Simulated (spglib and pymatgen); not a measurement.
**Ho2MgGe2 structure problem**

```
Ho2MgGe2
1.0
    7.21495     0.00000     0.00000
    0.00000     7.21495     0.00000
    0.00000     0.00000     4.19755
Ho Mg Ge
4 2 4
Direct
  0.32246   0.17754   0.50000
  0.67754   0.82246   0.50000
  0.82246   0.32246   0.50000
  0.17754   0.67754   0.50000
  0.00000   0.00000   0.00000
  0.50000   0.50000   0.00000
  0.62313   0.12313   0.00000
  0.37687   0.87687   0.00000
  0.87687   0.62313   0.00000
  0.12313   0.37687   0.00000
```

Problem. Compute the reciprocal basis b1, b2, b3 (a_i·b_j = 2π δ_ij).

Solution. rows in 1/Å:
```
0.8709  0.0000  0.0000
0.0000  0.8709  0.0000
0.0000  0.0000  1.4969
```

Zone volume 1.135 Å⁻³.

Problem. Reduce the Γ-centred 6×6×8 Monkhorst–Pack mesh by symmetry and time reversal: how many points are left?

Solution. 50 of 288.

Coordinates from mp-863723 of the Materials Project (computed, not measured). Analysis: spglib and pymatgen, 0.01 Å.
